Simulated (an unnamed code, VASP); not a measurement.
## ZnGaTeAs: VASP beside the unnamed code

One calculation is typed for both programs; each brings its own data sets. How far apart do they land? The cell is invented: As first built, before any earlier steps moved the atoms or strained the cell (in the runner's words): Te for S, As for P in the ZnGaPS structure of space group R3m. It may not be a known or stable phase. The two relaxations start from unlike cells of this crystal (the structure described is the unnamed code's start), so only their ends are compared.

Program: the unnamed code. Level of theory: plane waves, with VASP 6.6.1 beside it; PBE. Results are calculated unless marked as measured.

**1. Starting point**

It takes space group R3m (No. 160, trigonal). Conventional cell: a = 4.102 Å, b = 4.102 Å, c = 20.112 Å, α = 90.00°, β = 90.00°, γ = 120.00°. Nearest to Zn lie 1 As at 2.50 Å and 3 Te at 2.53 Å. Nearest to Ga lie 3 As at 2.50 Å and 1 Te at 2.51 Å. Nearest to As lie 3 Ga at 2.50 Å and 1 Zn at 2.50 Å. Te has 1 Ga at 2.51 Å and 3 Zn at 2.53 Å nearest. It derives from ZnGaPS. As first built, before any earlier steps moved the atoms or strained the cell (in the runner's words): Te for S, As for P in the ZnGaPS structure of space group R3m. Farther neighbours and most contacts between anions are not listed.

**2. The unnamed code: relaxation of cell and atoms, PBE**

The unnamed code runs on its default PAW (the set named soft_2) files.

The relaxed volume is the usual yardstick between codes: in a stiff, nearly cubic crystal its relative difference is about their pressure difference at one cell divided by the bulk modulus.

input.yaml reads:

```yaml
crystal:
  lattice:
    - [2.0511048061, 1.184205912, 6.7039645944]
    - [-2.0511048061, 1.184205912, 6.7039645944]
    - [0.0, -2.3684118239, 6.7039645944]
  atoms:
    - { symbol: Zn, position: [0.001501, 0.001501, 0.001501] }
    - { symbol: Ga, position: [0.498869, 0.498869, 0.498869] }
    - { symbol: As, position: [0.125933, 0.125933, 0.125933] }
    - { symbol: Te, position: [0.623697, 0.623697, 0.623697] }
kpoints:
  mp_grid: { grid: [6, 6, 6] }
scf:
  occupations: { method: gaussian, width: 0.03 }
hamiltonian:
  xc: pbe
output:
  forces: true
  stress: true
relax:
  f_tol: 0.02
  max_steps: 60
  cell: {}
```

Command:

```bash
> dft run input.yaml --threads 2 --pin off --max-ram 4096MiB --backend cpu --events-out ev --progress --plain --runs-dir out
```

Numbers of over 12 decimals in the logs are rounded to 6 here.

Log:

```text
basis.fft_grid_basis auto: the FFT boxes are laid along the combinations [[1, 0, -1], [0, 1, -1], [0, 0, 1]] of the cell's own vectors, 4.102, 4.102 and 7.110 Å long. The dense box has 30×30×48 points. Along the cell's own vectors, as sized, it would have 48×48×48, 2.56 times as many. Of the 6 symmetry operations that the crystal satisfies within crystal.symmetry.tolerance (time reversal apart; of a slab, those that  [...]
Engine: dft, aarch64-unknown-linux-gnu
Pseudopotentials: kind: paw
Pseudopotential: Zn, paw, valence charge 12, recommended cutoff 420 eV (normal), Zn.paw
Pseudopotential: Ga, paw, valence charge 13, recommended cutoff 420 eV (normal), Ga.paw
Pseudopotential: As, paw, valence charge 15, recommended cutoff 420 eV (normal), As.paw
Pseudopotential: Te, paw, valence charge 16, recommended cutoff 420 eV (normal), Te.paw
Functional definition: PBE
  parameter kappa = 0.804
  parameter beta = 0.066725
  exchange = pbe_x(kappa = kappa, mu = beta*pi^2/3)
  correlation = pbe_c(beta = beta)
Crystal: 4 atoms, lattice volume = 97.701 Å³
Basis set: ecut = 420 eV, 1901 PW (Γ), FFT grids on a1−a3, a2−a3, a3, exchange–correlation on 60×60×96 points (8 copies of the dense FFT grid, shifted against one another)
Bands: 34, of which v1, the nominal top of the filled ones, is band 28 counted from 1 (27 counted from 0)
Symmetry: 6 space group operations
Space group: R3m (ITA 160), of the structure as read, at distance tolerance 4.6e-5 Å
k-points: 32 of 216 (time reversal used)
Non-local potential: Zn, projectors of the file, l = 0: 2, l = 1: 2, l = 2: 3, l = 3: 1
Non-local potential: Ga, projectors of the file, l = 0: 2, l = 1: 2, l = 2: 3, l = 3: 1
Non-local potential: As, projectors of the file, l = 0: 2, l = 1: 2, l = 2: 3, l = 3: 1
Non-local potential: Te, projectors of the file, l = 0: 2, l = 1: 2, l = 2: 2, l = 3: 2
PAW form: soft (Blöchl's): semilocal exchange-correlation on the pseudo side does not see the compensation charge
PAW one-centre angular grid: Zn, 590 points (default); XC on 64 Gauss nodes
PAW one-centre angular grid: Ga, 590 points (default); XC on 64 Gauss nodes
PAW one-centre angular grid: As, 590 points (default); XC on 64 Gauss nodes
PAW one-centre angular grid: Te, 590 points (default); XC on 64 Gauss nodes
Initial density: superposition of atomic densities (neutral atoms: chi_scale 0, normalization atom), corrected by the library's trained network
Initial wavefunctions: pseudopotential atomic-orbital guess
Functional: x = pbe(κ = 0.804, μ = 0.219515), c = pbe(β = 0.066725)
SCF iter   1: F=—  HF=-18939.329506 eV  |F-HF|=—  |Δ(HF+E_count)|=         —  Δρ=1.39e-3  dr2=3.65e-3  ethr=1.77e-3  ⟨swp⟩=6.8  Hψ=4788  notcnv=0
preconditioner: auto → Resta (q_TF=auto, 2.487 Å⁻¹)  ε∞=4.2  [insulator: Δε(μ)=0.312 eV  Ē_g=12.616 eV  σ=0.030 eV  W_gap=1.00  n_scr=28 (ndim 8)  ℏωp=22.5 eV  f_vac=0.082  D(μ)=0.00/eV (n_scr^D=0)  ε∞_Penn≈4.2]
SCF iter   2: F=—  HF=-18939.327477 eV  |F-HF|=—  |Δ(HF+E_count)|=   2.03e-3  Δρ=7.24e-4  dr2=6.68e-4  ethr=6.51e-6  ⟨swp⟩=2.0  Hψ=2146  notcnv=0  defer=34
SCF iter   3: F=—  HF=-18939.327333 eV  |F-HF|=—  |Δ(HF+E_count)|=   1.44e-4  Δρ=3.44e-4  dr2=1.75e-4  ethr=1.19e-6  ⟨swp⟩=2.0  Hψ=1618  notcnv=0  defer=34
SCF iter   4: F=—  HF=-18939.327327 eV  |F-HF|=—  |Δ(HF+E_count)|=   5.56e-6  Δρ=1.18e-4  dr2=2.00e-5  ethr=3.13e-7  ⟨swp⟩=2.2  Hψ=1553  notcnv=0  defer=34
SCF iter   5: F=—  HF=-18939.327341 eV  |F-HF|=—  |Δ(HF+E_count)|=   1.33e-5  Δρ=6.83e-5  dr2=6.61e-6  ethr=3.57e-8  ⟨swp⟩=2.2  Hψ=1750  notcnv=0  defer=34
SCF iter   6: F=—  HF=-18939.327344 eV  |F-HF|=—  |Δ(HF+E_count)|=   2.74e-6  Δρ=5.76e-5  dr2=2.36e-6  ethr=1.18e-8  ⟨swp⟩=2.0  Hψ=1456  notcnv=0  defer=34
SCF iter   7: F=—  HF=-18939.327344 eV  |F-HF|=—  |Δ(HF+E_count)|=   2.18e-7  Δρ=1.27e-5  dr2=2.01e-7  ethr=4.22e-9  ⟨swp⟩=2.0  Hψ=1392  notcnv=0  defer=34
SCF iter   8: F=-18939.327344 eV  HF=-18939.327344 eV  |F-HF|=2.50e-8  |Δ(HF+E_count)|=   3.44e-7  Δρ=4.10e-6  dr2=1.87e-8  ethr=1.79e-10  ⟨swp⟩=5.0  Hψ=3851  notcnv=0
SCF 1 converged in 8 iterations: F = -18939.327344 eV  dr2 = 1.87e-8
  greatest PAW one-centre occupation: 0.999 electrons in one spin orbital (limit 2), on the As atom at site 2 (counted from 0), in its partial waves of l = 2
relax step   1: F+E_penalty+E_count = -18939.32734409 eV  Δ(F+E_penalty+E_count) = +0.000e0 eV  max|allowed force component| = 1.346e0 eV/Å  Δτ_max = 0.0000 Å  P = +5.504 GPa  Ω = 97.701 Å³  (8 SCF iters, dr2 threshold 1.00e-7 eV, accepted)
[...]
relax step   3: F+E_penalty+E_count = -18939.58060752 eV  Δ(F+E_penalty+E_count) = -5.589e-3 eV  max|allowed force component| = 6.557e-2 eV/Å  Δτ_max = 0.0263 Å  P = -0.076 GPa  Ω = 106.358 Å³  energy of the carried Pulay correction = -2.350e-3 eV  (7 SCF iters, dr2 threshold 4.00e-7 eV, accepted)
[...]
relax step   4: F+E_penalty+E_count = -18939.58103959 eV  Δ(F+E_penalty+E_count) = -4.321e-4 eV  max|allowed force component| = 1.287e-2 eV/Å  Δτ_max = 0.0060 Å  P = -0.018 GPa  Ω = 106.213 Å³  energy of the carried Pulay correction = -2.312e-3 eV  (5 SCF iters, dr2 threshold 2.69e-7 eV, accepted)
[...]
relax step   5: F+E_penalty+E_count = -18939.58107742 eV  Δ(F+E_penalty+E_count) = -3.784e-5 eV  max|allowed force component| = 5.704e-3 eV/Å  Δτ_max = 0.0005 Å  P = +0.003 GPa  Ω = 106.170 Å³  energy of the carried Pulay correction = -2.301e-3 eV  (4 SCF iters, dr2 threshold 1.97e-8 eV, accepted)
[...]
relax step   6: F+E_penalty+E_count = -18939.58338804 eV  Δ(F+E_penalty+E_count) = -2.311e-3 eV  max|allowed force component| = 5.379e-3 eV/Å  Δτ_max = 0.0000 Å  P = +0.004 GPa  Ω = 106.170 Å³  stress off target by 7.12e-3 GPa  SCF on the basis re-selected at this cell (its energy is not comparable with the rows above)  (9 SCF iters)
basis re-selected at this cell: Δ(F+E_penalty+E_count) = -2.311e-3 eV, ΔP = +0.001 GPa vs the last step (what re-selecting the basis moved, of the pressure what is left beyond the Pulay correction that the steps carried, after the strain that the cell walked since its last selection, with what the two solves' SCF thresholds leave and, on support functions, any second-order correction that the steps lacked; it is no measure of the basis error at this ecutwfc). The dense FFT grid was sized anew with the basis: this SCF ran on 30×30×50 points, the steps before it on 30×30×48, so part of this shift can come from that change (see relax.cell in the input reference). [rest of the remark cut]
SCF converged after 9 iterations
Free energy (F): -18939.583388 eV
Harris-Foulkes:  -18939.583388 eV  (|F-HF|=4.26e-10)
Internal energy: -18939.583209 eV  (E = F + TS)
E sigma→0 (E₀):  -18939.583299 eV
Entropy (-TS):   -0.000179 eV (-0.045 meV/atom)
Fermi energy:    7.090653 eV
--- Per-component energies (eV) ---
  E_band       = -610.342096
  E_kinetic    = 528.759993
  E_local      = -7384.898273  (includes V_loc(G=0)·N_el)
  E_nonlocal   = 57.075292
  E_hartree    = 3718.282236
  E_xc         = -408.705629
  E_vxc        = -291.872560  (∫ρ·V_xc dr)
  E_paw        = -10314.156000  (= ΣΔE_a)
  E_vpaw       = -955.970348  (= ΣTr[D̂ρ^β])
  E_aug_tail   = -0.000637  (compensation charges beyond the density's cutoff)
  E_ewald      = -5135.940190
  E_smearing   = -0.000179  (= −TS)
  E_closure    = 0.000000  (closes the sum)
  Σ components = -18939.583388   (vs F -18939.583388, Δ=0.00e0)
--- Forces (eV/Å), atoms counted from 1 ---
  atom   1  Zn     0.00000000     0.00000000     0.00212568
  atom   2  Ga     0.00000000     0.00000000     0.00339449
  atom   3  As    -0.00000000    -0.00000000    -0.00014161
  atom   4  Te    -0.00000000    -0.00000000    -0.00537855
  max |Σ_I F_I| component: 1.19e-8 eV/Å
--- Stress (GPa, compression-positive) ---
        0.007124       0.000000       0.000000
        0.000000       0.007124      -0.000000
        0.000000      -0.000000      -0.003354
  P = ⅓ Tr σ = 0.0036 GPa (0.036 kbar)
--- Relaxed structure (5 steps of the walk, 5 accepted, 1 SCFs on fresh bases) ---
  F+E_penalty+E_count = -18939.58338804 eV   max|allowed force component| = 5.379e-3 eV/Å   (the final SCF, on the basis selected at the relaxed cell)
  cell:  # Å, volume = 106.1703 Å³
    - [2.099501, 1.212147, 6.953131]
    - [-2.099501, 1.212147, 6.953131]
    - [1.3006813836113089e-17, -2.424295, 6.953131]
  atoms:
    - { symbol: Zn, position: [0.00717458, 0.00717458, 0.00717458] }
    - { symbol: Ga, position: [0.493839, 0.493839, 0.493839] }
    - { symbol: As, position: [0.124989, 0.124989, 0.124989] }
    - { symbol: Te, position: [0.623997, 0.623997, 0.623997] }
```

The job ended after 26 s (2 threads of Arm Neoverse V2, shared host; peak memory 0.45 GiB).

**3. VASP: relaxation of cell and atoms, PBE**

Its own start cell and the same functional, mesh and smearing now go to VASP, with its own data sets.

Lines of VASP's logs that name or quote its potential files are left out.

INCAR reads:

```
SYSTEM = ZnGaTeAs
PREC = Accurate
ENCUT = 500
EDIFF = 1E-07
NELM = 120
ISMEAR = 0
SIGMA = 0.03
LREAL = .FALSE.
ALGO = Normal
GGA = PE
NBANDS = 24
LORBIT = 11
LWAVE = .FALSE.
LCHARG = .FALSE.
ISIF = 3
IBRION = 2
NSW = 80
EDIFFG = -0.005
LASPH = .TRUE.
GGA_COMPAT = .FALSE.
NELMIN = 4
```

POSCAR reads:

```
ZnGaTeAs
1.0
    2.1002943241      1.2126054678      6.9586652167
   -2.1002943241      1.2126054678      6.9586652167
    0.0000000000     -2.4252109356      6.9586652167
Zn Ga As Te
1 1 1 1
Direct
    0.0071713328      0.0071713328      0.0071713328
    0.4938993647      0.4938993647      0.4938993647
    0.1249939919      0.1249939919      0.1249939919
    0.6239352237      0.6239352237      0.6239352237
```

KPOINTS reads:

```
Automatic mesh
0
Gamma
6 6 6
0 0 0
```

PAW data sets: Zn, Ga_d, As and Te (PBE family, release 64).

Command:

```bash
> mpirun -np 1 vasp_std
```

Log:

```text
[banner, memory and clock lines left out]
running    1 mpi-ranks, on    1 nodes
 distrk:  each k-point on    1 cores,    1 groups
 distr:  one band on    1 cores,    1 groups

 POSCAR found type information on POSCAR ZnGaAsTe
 POSCAR found :  4 types and       4 ions
 LDA part: xc-table for (Slater+PW92), standard interpolation
 POSCAR, INCAR and KPOINTS ok, starting setup
 FFT: planning ... GRIDC
 FFT: planning ... GRID_SOFT
 FFT: planning ... GRID
 WAVECAR not read
 entering main loop
       N       E                     dE             d eps       ncg     rms          rms(c)
DAV:   1     0.221035747023E+03    0.22104E+03   -0.16445E+04  1536   0.180E+03
DAV:   2     0.803415129817E+01   -0.21300E+03   -0.20689E+03  1664   0.392E+02
DAV:   3    -0.131004438515E+02   -0.21135E+02   -0.20980E+02  1904   0.110E+02
DAV:   4    -0.136255329420E+02   -0.52509E+00   -0.52470E+00  1944   0.188E+01
DAV:   5    -0.136361828997E+02   -0.10650E-01   -0.10647E-01  1944   0.222E+00    0.558E+00
DAV:   6    -0.132803734578E+02    0.35581E+00   -0.10151E+00  2104   0.222E+01    0.405E+00
DAV:   7    -0.132605368351E+02    0.19837E-01   -0.42051E-01  1968   0.438E+00    0.155E+00
DAV:   8    -0.132615186926E+02   -0.98186E-03   -0.25530E-02  2000   0.143E+00    0.398E-01
DAV:   9    -0.132620520306E+02   -0.53334E-03   -0.41914E-03  1640   0.391E-01    0.109E-01
DAV:  10    -0.132623444251E+02   -0.29239E-03   -0.54787E-04  1912   0.192E-01    0.599E-02
DAV:  11    -0.132624955290E+02   -0.15110E-03   -0.16495E-04  1696   0.849E-02    0.116E-02
DAV:  12    -0.132625078197E+02   -0.12291E-04   -0.15561E-05  1912   0.471E-02    0.592E-03
DAV:  13    -0.132625115939E+02   -0.37741E-05   -0.74309E-06  1744   0.187E-02    0.194E-03
DAV:  14    -0.132625118198E+02   -0.22592E-06   -0.49935E-07  1888   0.708E-03    0.927E-04
DAV:  15    -0.132625118916E+02   -0.71814E-07   -0.65738E-08  1232   0.166E-03
   1 F= -.13262512E+02 E0= -.13262425E+02  d E =-.132625E+02
 curvature:   0.00 expect dE= 0.000E+00 dE for cont linesearch  0.000E+00
 trial: gam= 0.00000 g(F)=  0.151E-05 g(S)=  0.265E-04 ort = 0.000E+00 (trialstep = 0.100E+01)
 search vector abs. value=  0.280E-04
 bond charge predicted
       N       E                     dE             d eps       ncg     rms          rms(c)
DAV:   1    -0.132628355605E+02   -0.32374E-03   -0.45853E-03  1896   0.104E+00    0.119E-01
DAV:   2    -0.132625817201E+02    0.25384E-03   -0.95346E-04  1832   0.596E-01    0.464E-02
DAV:   3    -0.132625377166E+02    0.44003E-04   -0.57510E-05  1904   0.828E-02    0.214E-02
DAV:   4    -0.132625249206E+02    0.12796E-04   -0.13716E-05  1808   0.253E-02    0.657E-03
DAV:   5    -0.132625240458E+02    0.87484E-06   -0.94890E-07  2056   0.864E-03    0.382E-03
DAV:   6    -0.132625239614E+02    0.84323E-07   -0.37331E-07  1600   0.472E-03
   2 F= -.13262524E+02 E0= -.13262436E+02  d E =-.120698E-04
 trial-energy change:   -0.000012  1 .order   -0.000012   -0.000028    0.000004
 step:   0.8713(harm=  0.8713)  dis= 0.00012  next Energy=   -13.262524 (dE=-0.122E-04)
 reached required accuracy - stopping structural energy minimisation
```

OUTCAR, selected parts (step 3):

```text
ion  position               nearest neighbor table
   1  0.007  0.007  0.007-   3 2.46   4 2.64   4 2.64   4 2.64
   2  0.494  0.494  0.494-   3 2.54   3 2.54   3 2.54   4 2.71
   3  0.125  0.125  0.125-   1 2.46   2 2.54   2 2.54   2 2.54
   4  0.624  0.624  0.624-   1 2.64   1 2.64   1 2.64   2 2.71

  LATTYP: Found a trigonal (rhomboedric) cell.
 ALAT       =     7.3691702292
 COS(alpha) =     0.8375374988

 Subroutine GETGRP returns: Found  6 space group operations
 (whereof  6 operations were pure point group operations)

The static configuration has the point symmetry C_3v.

 Found     32 irreducible k-points:

   k-points           NKPTS =     32   k-points in BZ     NKDIM =     32   number of bands    NBANDS=     24

   dimension x,y,z NGX =    54 NGY =   54 NGZ =   54
   dimension x,y,z NGXF=   108 NGYF=  108 NGZF=  108

   ENCUT  =  500.0 eV  36.75 Ry    6.06 a.u.  13.44 13.44 13.44*2*pi/ulx,y,z

   NELECT =      36.0000    total number of electrons

 k-points in reciprocal lattice and weights: Automatic mesh
   0.00000000  0.00000000  0.00000000       0.005
   0.16666667 -0.00000000  0.00000000       0.028
   0.33333333 -0.00000000 -0.00000000       0.028
   0.50000000 -0.00000000 -0.00000000       0.014
   0.16666667  0.16666667  0.00000000       0.028
   0.33333333  0.16666667  0.00000000       0.056
   0.50000000  0.16666667  0.00000000       0.056
  -0.33333333  0.16666667  0.00000000       0.056
  -0.16666667  0.16666667  0.00000000       0.028
[...]
-0.33333333  0.50000000  0.33333333       0.028
   0.50000000  0.50000000  0.50000000       0.005

 average (electrostatic) potential at core
       1 -36.0048       2 -67.1515       3 -50.9646       4 -90.7972

 E-fermi :   3.2264

 k-point     1 :       0.0000    0.0000    0.0000
  band No.  band energies     occupation
    ...
     15       2.2200      2.00000
     16       2.9498      2.00000
     17       3.1907      1.90833
     18       3.2252      1.04610
     19       3.2252      1.04610
     20       5.1503      0.00000
     21       7.0493      0.00000
     22       7.0493      0.00000
     23       7.0891      0.00000
     24       8.2674      0.00000

 k-point     2 :       0.1667   -0.0000    0.0000
  band No.  band energies     occupation
    ...
     14       0.5620      2.00000
     15       1.3829      2.00000
     16       1.9329      2.00000
     17       2.7304      2.00000
     18       2.7566      2.00000
     19       4.7385      0.00000
     20       6.0837      0.00000
     21       6.7920      0.00000
     22       7.6582      0.00000
     23       7.8430      0.00000
    ...

 k-point     3 :       0.3333   -0.0000   -0.0000
  band No.  band energies     occupation
    ...
     14      -0.7397      2.00000
     15      -0.1435      2.00000
     16       1.4918      2.00000
     17       1.7293      2.00000
     18       1.9925      2.00000
     19       5.1485      0.00000
     20       6.2376      0.00000
     21       6.8676      0.00000
     22       8.5783      0.00000
     23       8.8473      0.00000
    ...

  Total       -0.0036852     -0.0036852     -0.0098332      0.0000000      0.0000000      0.0000000
  in kB       -0.0554723     -0.0554723     -0.1480166      0.0000000      0.0000000      0.0000000
  external PRESSURE =      -0.0863204 kB  Pullay stress =       0.0000000 kB

  energy-cutoff  :      500.00
  volume of cell :      106.44
      direct lattice vectors                 reciprocal lattice vectors
     2.101048395  1.213040831  6.960388873     0.237976432  0.137395760  0.047890045
    -2.101048395  1.213040831  6.960388873    -0.237976432  0.137395760  0.047890045
    -0.000000000 -2.426081662  6.960388873     0.000000000 -0.274791520  0.047890045

 POSITION                                       TOTAL-FORCE (eV/Angst)
 -----------------------------------------------------------------------------------
     -0.00000      0.00000      0.14975         0.000000      0.000000     -0.000666
     -0.00000      0.00000     10.31298         0.000000      0.000000     -0.002822
     -0.00000      0.00000      2.61015        -0.000000     -0.000000      0.000805
     -0.00000      0.00000     13.02858        -0.000000     -0.000000      0.002683
 -----------------------------------------------------------------------------------
    total drift:                               -0.000000      0.000003      0.001268

  FREE ENERGIE OF THE ION-ELECTRON SYSTEM (eV)
  ---------------------------------------------------
  free  energy   TOTEN  =       -13.2625239614 eV

  energy  without entropy=      -13.2623483975  energy(sigma->0) =      -13.26243618

 reached required accuracy - stopping structural energy minimisation

 total charge
# of ion       s       p       d       tot
------------------------------------------
    1        0.567   0.450   9.755  10.771
    2        0.893   0.674   9.976  11.544
    3        1.218   1.527   0.024   2.769
    4        1.350   2.070   0.030   3.449
--------------------------------------------------
tot          4.028   4.720  19.784  28.533

[... 3 further parts left out ...]
```

The run keeps the 6 symmetry operations of its start, so it cannot find a distortion of lower symmetry.

**4. Comparison**

Known differences besides the potentials themselves: the data sets hold 56 valence electrons in the unnamed code (on its default PAW (the set named soft_2) files) and 36 in VASP; the cutoff is 420 eV in the unnamed code and 500 eV in VASP; the unnamed code adds a Pulay correction to the stress that steers its cell, VASP none. Total energies have different zeros and are not compared.

The two programs side by side:

```csv
quantity,unnamed code,VASP,difference
volume (Å³),106.17,106.44,-0.25 %
"edge a after relaxation, in the typed setting (Å)",7.364,7.371,-0.10 %
```

**5. What came out**

| Item | Value |
| --- | --- |
| difference in volume (relaxation of cell and atoms, PBE) | -0.25 % |

**Reading.** The difference in volume is -0.25 % (relaxation of cell and atoms, PBE), within the 1.2 % picked in this series as the mark of a large difference, as far as the stopping tolerances let one tell. The data sets hold unlike numbers of valence electrons (56 in the unnamed code and 36 in VASP), so part of the differences may come from the potentials. Such differences can come from data sets, numerical settings and the points named under the comparisons, not from the functional's error against experiment.

[Lines on the potential files, build, host, timing and source positions are cut from VASP's logs without a mark.]

[Logs are printed without paths, hosts, clocks, repeated set-up lines and the standing remarks that a program may print on its own settings, such as how far it seeks lower states.]

[Hosts, paths, dates, database ids (printed as entryN), source tags and the programs' standing remarks are cut or masked in the printed files.]

[VASP runs that did not converge can be left out without a line of their own.]
